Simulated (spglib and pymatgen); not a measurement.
CdGeAsP structure problem

This cell was written in a non-standard basis with a shifted origin.

```xyz
8
Lattice="0.0000 5.9458 -11.2427 2.9479 2.9729 -5.6214 5.8958 0.0000 -11.2427" Properties=species:S:1:pos:R:3 pbc="T T T"
As     4.6762     4.2911   -16.1512
As     2.0451     1.3182    -4.9085
Cd     3.3607     5.7776   -11.9947
Cd     3.3607     2.8047    -9.0649
Ge     6.3086     8.7505   -23.2356
Ge     6.3086     5.7776   -20.3095
P      4.8346     7.0683   -18.9619
P      7.7826     4.4869   -18.9619
```

### Question
Determine the space group and list the independent atoms.

### Answer
Orthorhombic, point group 222, Pearson symbol oI16; the primitive cell holds 8 atoms. Sites, in one of the equivalent choices of origin:

Space group I2₁2₁2₁ (No. 24); a = 5.896 Å, b = 5.946 Å, c = 11.243 Å, α = β = γ = 90.00°

```csv
atom,site,symmetry,x,y,z
Cd,4c,..2,0.0000,0.2500,0.3803
Ge,4c,..2,0.5000,0.2500,0.1199
P,4b,.2.,0.2500,0.0329,0.0000
As,4a,2..,0.7231,0.0000,0.2500
```

Coordinates from mp-1226788 of the Materials Project (computed, not measured). (spglib and pymatgen; tolerance 0.01 Å.)
